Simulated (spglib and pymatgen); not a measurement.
A powder of TiCl$_{3}$ is hexagonal.

Simulated powder pattern, Ag Kα, λ = 0.560885 Å (kinematic, ideal powder, no thermal factors, no anomalous dispersion; the 18 strongest lines at most, above 1 %, up to 2θ = 30°):

```
2θ (°)  I/Imax (%)
------  ----------
5.82           100
11.35          6.5
11.58           82
12.77          9.9
15.21           44
15.43          6.7
16.30           17
16.45          5.9
17.51           30
19.20           14
19.86           15
21.05           10
21.09          8.7
23.27           11
27.51          7.4
28.05          7.9
28.91           12
29.28          8.3
```

### Question
Index the lines and give the lattice centring and cell parameters.

### Answer
Centring P, a = b = 6.3810 Å, c = 5.6705 Å, α = β = 90.00°, γ = 120.00°. Lines: 5.82° (1 0 -1 0), 11.35° (0002), 11.58° (1 1 -2 1), 12.77° (1 0 -1 2), 15.21° (1 1 -2 2), 15.43° (2 1 -3 0), 16.30° (2 0 -2 2), 16.45° (2 1 -3 1), 17.51° (3 0 -3 0), 19.20° (2 1 -3 2), 19.86° (1 1 -2 3), 21.05° (2 2 -4 1), 21.09° (3 1 -4 0), 23.27° (2 2 -4 2), 27.51° (4 1 -5 1), 28.05° (3 2 -5 2), 28.91° (3 0 -3 4), 29.28° (4 1 -5 2). The structure behind the pattern has space group P6₃/mcm (No. 193); the lines alone need not fix it.

Coordinates from mp-571143 of the Materials Project (computed, not measured). By spglib and pymatgen, symprec 0.01 Å.
